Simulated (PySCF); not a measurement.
C2H6BBr. Atoms are numbered in the order given.

```xyz
10

B     -0.4315    -0.6158    -0.2060
H     -1.0121    -1.5905     0.2065
Br     0.2591     0.5560     1.1383
C     -0.2981    -0.2690    -1.7173
C     -0.3867    -1.4457    -2.6847
H      0.5894     0.3573    -1.9068
H     -1.1557     0.4196    -1.8844
H     -1.2979    -2.0396    -2.5144
H      0.4708    -2.1260    -2.5662
H     -0.3974    -1.1128    -3.7336
```

Geometry: PBE0-D3(BJ)/def2-SVP. One conformer was computed; it need not be the lowest.

The numbers are results of PySCF with r2SCAN/def2-TZVP, not measurements.

ESP charges are fitted to the potential on shells at 1.4 to 2.0 van der Waals radii. Atomic charges (e):

| atom | meta-Löwdin | ESP fit | IAO | Mulliken |
|---|---|---|---|---|
| B1 | 0.08 | 0.11 | 0.08 | 0.04 |
| H2 | 0.01 | -0.05 | 0.01 | 0.02 |
| Br3 | -0.07 | -0.15 | -0.03 | -0.10 |
| C4 | -0.31 | 0.20 | -0.42 | -0.20 |
| C5 | -0.33 | -0.30 | -0.41 | -0.31 |
| H6 | 0.13 | -0.03 | 0.16 | 0.11 |
| H7 | 0.14 | 0.01 | 0.17 | 0.11 |
| H8 | 0.11 | 0.07 | 0.14 | 0.11 |
| H9 | 0.11 | 0.08 | 0.14 | 0.11 |
| H10 | 0.11 | 0.07 | 0.14 | 0.11 |

Computed Mayer and Wiberg (Löwdin basis) orders of the bonds:
```json
[
 {"bond": "B1–H2", "Mayer": "0.98", "Wiberg": "0.89"},
 {"bond": "B1–Br3", "Mayer": "1.32", "Wiberg": "2.12"},
 {"bond": "B1–C4", "Mayer": "1.06", "Wiberg": "1.35"},
 {"bond": "C4–C5", "Mayer": "0.96", "Wiberg": "1.27"},
 {"bond": "C4–H6", "Mayer": "0.94", "Wiberg": "0.80"},
 {"bond": "C4–H7", "Mayer": "0.90", "Wiberg": "0.76"},
 {"bond": "C5–H8", "Mayer": "0.97", "Wiberg": "0.90"},
 {"bond": "C5–H9", "Mayer": "0.98", "Wiberg": "0.90"},
 {"bond": "C5–H10", "Mayer": "0.98", "Wiberg": "0.91"}
]
```
